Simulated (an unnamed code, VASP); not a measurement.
# AlZnNO (ZnO/AlN(10-10) interface) in two plane-wave programs, part 2 of 2

Wanted: the spread between two codes on one cell, functional and k mesh. Of the first pair: The structure shown is the start of the unnamed-code relaxation below; VASP solves that cell, so the two are compared at the walk's first step.

VASP 6.6.1 and the unnamed code.

So far. Step 3 (VASP: single point, PBEsol, start cell, pair 1): The run ends at a pressure of 2.77 GPa, with forces up to 1.5 eV/Å.

**6. VASP: single point, PBEsol, cell relaxed in part, pair 2**

Level of this step: PBEsol; plane waves and PAW (Zn, O, Al, N) (VASP).

The same cell, functional, mesh and smearing now go to VASP, with its own data sets.

File INCAR:

```
SYSTEM = AlZnNO
PREC = Accurate
ENCUT = 600
EDIFF = 1E-06
NELM = 120
ISMEAR = -1
SIGMA = 0.01
LREAL = Auto
ALGO = Normal
GGA = PS
NBANDS = 160
LORBIT = 11
LWAVE = .FALSE.
LCHARG = .FALSE.
ISIF = 2
LASPH = .TRUE.
GGA_COMPAT = .FALSE.
EFERMI = MIDGAP
KPAR = 4
```

File POSCAR:

```
AlZnNO
1.0
    3.1120000000      0.0000000000      0.0000000000
    0.0000000000      4.9820000000      0.0000000000
    0.0000000000      0.0000000000     28.0767988067
Zn O Al N
10 10 10 10
Direct
    0.0000000000      0.9915720514      0.9974718390
    0.5000000000      0.5057949517      0.0353285214
    0.5000000000      0.0054048580      0.1037286641
    0.0000000000      0.5063545188      0.1397731224
    0.0000000000      0.0063040018      0.2081286685
    0.5000000000      0.5063040018      0.2442168000
    0.5000000000      0.0063545187      0.3125723462
    0.0000000000      0.5054048580      0.3486168045
    0.0000000000      0.0057949517      0.4170169471
    0.5000000000      0.4915720514      0.4548736296
    0.0000000000      0.3973658609      0.9962918994
    0.5000000000      0.9001951736      0.0374468589
    0.5000000000      0.4003784447      0.1018262731
    0.0000000000      0.9003844524      0.1414875085
    0.0000000000      0.4005869834      0.2065068440
    0.5000000000      0.9005869834      0.2458386245
    0.5000000000      0.4003844524      0.3108579601
    0.0000000000      0.9003784446      0.3505191954
    0.0000000000      0.4001951736      0.4148986096
    0.5000000000      0.8973658609      0.4560535692
    0.5000000000      0.9947894780      0.5187571538
    0.0000000000      0.4893706730      0.5504538293
    0.0000000000      0.9898649140      0.6138983994
    0.5000000000      0.4890673066      0.6463709034
    0.5000000000      0.9893821972      0.7099648887
    0.0000000000      0.4893821972      0.7423805799
    0.0000000000      0.9890673066      0.8059745652
    0.5000000000      0.4898649140      0.8384470692
    0.5000000000      0.9893706730      0.9018916393
    0.0000000000      0.4947894780      0.9335883148
    0.5000000000      0.3686804886      0.5203582119
    0.0000000000      0.8705480963      0.5493751134
    0.0000000000      0.3713489655      0.6146199740
    0.5000000000      0.8712758792      0.6458209622
    0.5000000000      0.3713307051      0.7104206689
    0.0000000000      0.8713307051      0.7419247996
    0.0000000000      0.3712758792      0.8065245063
    0.5000000000      0.8713489656      0.8377254945
    0.5000000000      0.3705480963      0.9029703552
    0.0000000000      0.8686804886      0.9319872566
```

File KPOINTS:

```
Automatic mesh
0
Gamma
10 6 1
0 0 0
```

PAW data sets: Zn, O, Al and N (PBE family, release 64).

Started as:

```bash
> mpirun -np 4 vasp_std
```

Output:

```text
[banner, memory and clock lines left out]
running    4 mpi-ranks, on    1 nodes
[...]
[... a notice as in an earlier step ...]

 LDA part: xc-table for (Slater+PW92), standard interpolation
 POSCAR, INCAR and KPOINTS ok, starting setup
[...]
entering main loop
       N       E                     dE             d eps       ncg     rms          rms(c)
DAV:   1     0.336820673556E+04    0.33682E+04   -0.12213E+05  7680   0.221E+03
DAV:   2     0.519739659539E+03   -0.28485E+04   -0.26860E+04  7680   0.595E+02
DAV:   3    -0.204992875144E+03   -0.72473E+03   -0.68331E+03  8208   0.252E+02
DAV:   4    -0.288667569574E+03   -0.83675E+02   -0.82533E+02  8912   0.917E+01
[...]
DAV:  16    -0.253575832125E+03   -0.52227E-05   -0.26337E-04  9912   0.711E-02    0.146E-02
DAV:  17    -0.253575834293E+03   -0.21674E-05   -0.29721E-05  9872   0.481E-02    0.115E-02
DAV:  18    -0.253575834597E+03   -0.30471E-06   -0.81698E-06  8800   0.187E-02
   1 F= -.25357583E+03 E0= -.25357583E+03  d E =0.000000E+00
```

Parts of OUTCAR (step 6):

```text
  Total       10.4552368     13.0015704      1.1620742      0.0000000      0.0000000      0.0000000
  in kB       38.4816385     47.8536968      4.2771407      0.0000000      0.0000000      0.0000000
  external PRESSURE =      30.2041587 kB  Pullay stress =       0.0000000 kB

 POSITION                                       TOTAL-FORCE (eV/Angst)
 -----------------------------------------------------------------------------------
      0.00000      4.94001     28.00582         0.000000     -0.006752     -0.020158
      1.55600      2.51987      0.99191         0.000000     -0.011533     -0.003005
      1.55600      0.02693      2.91237         0.000000     -0.008196     -0.004832
      0.00000      2.52266      3.92438         0.000000     -0.008924      0.003992
      0.00000      0.03141      5.84359         0.000000     -0.006588     -0.008675
      1.55600      2.52241      6.85683         0.000000     -0.006588      0.008675
      1.55600      0.03166      8.77603         0.000000     -0.008924     -0.003992
      0.00000      2.51793      9.78804         0.000000     -0.008196      0.004832
      0.00000      0.02887     11.70850         0.000000     -0.011533      0.003005
      1.55600      2.44901     12.77140         0.000000     -0.006752      0.020158
      0.00000      1.97968     27.97269         0.000000      0.006733     -0.048897
      1.55600      4.48477      1.05139         0.000000      0.022637      0.004642
      1.55600      1.99469      2.85896         0.000000      0.003501     -0.004533
      0.00000      4.48572      3.97252         0.000000      0.009239      0.009306
[...]
-----------------------------------------------------------------------------------
    total drift:                                0.000000      0.004893      0.000104

  FREE ENERGIE OF THE ION-ELECTRON SYSTEM (eV)
  ---------------------------------------------------
  free  energy   TOTEN  =      -253.5758345973 eV

  energy  without entropy=     -253.5758345973  energy(sigma->0) =     -253.57583460

[... 1 part as in an earlier step ...]

[... 2 further parts left out ...]
[key lines of the parts left out:]
E-fermi :   4.3196
```

The run ends at a pressure of 3.02 GPa, with forces up to 0.049 eV/Å.

**7. Side by side**

What differs besides the data sets and the points named for the pairs above, as far as they apply: the cutoff is 420 eV in the unnamed code and 600 eV in VASP (PREC = Accurate, projectors in real space). Total energies have different zeros and are not compared.

The two programs side by side:

```tsv
quantity	unnamed code	VASP	difference
pressure (GPa)	2.62	3.02	-0.41
gap on the k mesh (eV)	1.231	1.236	-0.005
```

The largest component of a force difference here is 52 meV/Å. A gap on the mesh is an upper bound, since the band edges may lie between its points.

**8. Outcome**

| Property | Result |
| --- | --- |
| r.m.s. force difference (single point, PBEsol, start cell, pair 1) | 5.0 % of the r.m.s. force |
| difference in gap on the k mesh (single point, PBEsol, cell relaxed in part, pair 2) | -0.0054 eV |
| r.m.s. force difference (single point, PBEsol, cell relaxed in part, pair 2) | 11 meV/Å |

What this shows: The r.m.s. force difference is 5.0 % of the r.m.s. force (single point, PBEsol, start cell, pair 1), beyond the 3 % picked in this series as the mark of a large difference. What causes the difference of the single point, PBEsol, start cell, pair 1 pair stays open here. How closely two codes agree says nothing of how well the functional describes the real material.

[Lines on the potential files, build, host, timing and source positions are cut from VASP's logs without a mark.]

[Logs are printed without paths, hosts, clocks, repeated set-up lines and the standing remarks that a program may print on its own settings, such as how far it seeks lower states.]

[Hosts, paths, dates, database ids (printed as entryN), source tags and the programs' standing remarks are cut or masked in the printed files.]

[VASP runs that did not converge can be left out without a line of their own.]
